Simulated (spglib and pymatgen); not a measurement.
Nb(SeI)2: a form to analyse

This cell was written in a non-standard basis with a shifted origin.

```
CELL_PARAMETERS angstrom
      5.45948     3.63463    -7.01856
      0.02141     7.37691    -4.46333
      5.62544     5.57179    -0.21222
ATOMIC_POSITIONS crystal
  I  0.11828 0.93517 0.25608
  I  0.30396 0.34233 0.66324
  I  0.11828 0.47867 0.16234
  I  0.30396 0.88583 0.56950
  Nb 0.46872 0.03170 0.03399
  Nb 0.95352 0.78930 0.79159
  Se 0.71112 0.04238 0.07793
  Se 0.71112 0.23076 0.71126
  Se 0.71112 0.59024 0.11432
  Se 0.71112 0.77862 0.74765
```

Question: What is the symmetry of this crystal? Give space group, standard cell and sites.

Answer: Monoclinic, point group 2/m, Pearson symbol mS20; the primitive cell holds 10 atoms. Sites, in one of the equivalent choices of origin:

Space group C2/m (No. 12); a = 7.262 Å, b = 12.153 Å, c = 7.921 Å, α = γ = 90.00°, β = 110.95°

| atom | site | symmetry | x | y | z |
|---|---|---|---|---|---|
| Nb | 4g | 2 | 0.0000 | 0.1212 | 0.0000 |
| Se | 4i | m | 0.1319 | 0.0000 | 0.2970 |
| Se | 4i | m | 0.3203 | 0.0000 | 0.1187 |
| I | 8j | 1 | 0.2718 | 0.2964 | 0.2249 |

Structure: Materials Project mp-1205627, relaxed with DFT. (spglib and pymatgen; tolerance 0.01 Å.)
